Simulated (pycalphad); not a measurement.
Source of the numbers: pycalphad with the COST 507 light-alloy database (1999); pressure 1 atm. These are 1990s assessments: newer ones move some temperatures and phases. Not assessed as a whole: an extrapolation from subsystems, which can miss ternary compounds. Amounts are mole fractions of atoms.

### Question
Give the equilibrium state of Al-1.863Zn-6.93Cu (wt.%) at 177 °C.

### Answer
fcc, fraction 0.908, with 2.1 Zn, 0.07 Cu wt.%; ALCU_THETA, fraction 0.092, with no Zn, 54.0 Cu wt.%.

### Question
Give the equilibrium state of Al-1.863Zn-6.93Cu (wt.%) at 577 °C.

### Answer
fcc, fraction 0.854, with 1.6 Zn, 3.3 Cu wt.%; liquid, fraction 0.146, with 3.2 Zn, 25.4 Cu wt.%.

Database names, with the compositions (at.%) that they take in these runs: ALCU_THETA: Al 67 Cu 32. An entry "none" or "no" means that the model of the phase leaves that element out.
